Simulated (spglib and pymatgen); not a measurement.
```cif
data_Ir4La4P4
_chemical_formula_sum 'La4 P4 Ir4'
_space_group_name_H-M_alt 'I41md'
_space_group_IT_number 109
_space_group_name_Hall 'I 4bw -2'
_cell_length_a 4.16117
_cell_length_b 4.16117
_cell_length_c 14.30407
_cell_angle_alpha 90.000
_cell_angle_beta 90.000
_cell_angle_gamma 90.000
loop_
_atom_site_label
_atom_site_type_symbol
_atom_site_symmetry_multiplicity
_atom_site_Wyckoff_symbol
_atom_site_fract_x
_atom_site_fract_y
_atom_site_fract_z
_atom_site_occupancy
La1 La 4 a 0.00000 0.00000 0.25079 1
P1 P 4 a 0.00000 0.00000 0.82971 1
Ir1 Ir 4 a 0.00000 0.00000 0.66209 1
```

Q: List the strongest reflections for neutron radiation (λ = 1.5401 Å).

A: Simulated powder pattern, neutron, λ = 1.5401 Å (kinematic, ideal powder, no thermal factors, coherent scattering alone; the 30 strongest lines at most, above 1 %, up to 2θ = 90°):

```
2θ (°)  d (Å)  I/Imax (%)       hkl
------  -----  ----------  --------
22.22   3.996          15     (101)
24.87   3.576         2.1     (004)
28.44   3.135          26     (103)
32.88   2.721         100     (112)
38.13   2.357          69     (105)
43.45   2.081          63     (200)
49.13   1.852          11     (116)
49.33   1.845         6.7     (211)
49.65   1.834          41     (107)
50.71   1.798         2.3     (204)
51.02   1.788         1.9     (008)
52.74   1.734          17     (213)
59.16   1.560          65     (215)
62.48   1.485         4.1     (109)
63.12   1.471          34     (220)
67.80   1.381         2.0     (301)
68.07   1.376          50     (217)
69.20   1.356         4.9     (208)
70.65   1.332         5.6     (303)
73.03   1.294          54     (312)
73.54   1.286          30  (1 1 10)
76.19   1.248          23     (305)
76.69   1.241         1.7  (1 0 11)
79.16   1.209         6.0     (219)
80.48   1.192          12  (0 0 12)
83.89   1.152          10     (316)
84.04   1.150         3.2     (321)
84.29   1.148          19     (307)
85.35   1.136         3.9     (228)
86.71   1.122         8.9     (323)
```

Structure: Materials Project mp-12919, relaxed with DFT. By spglib and pymatgen, symprec 0.01 Å.
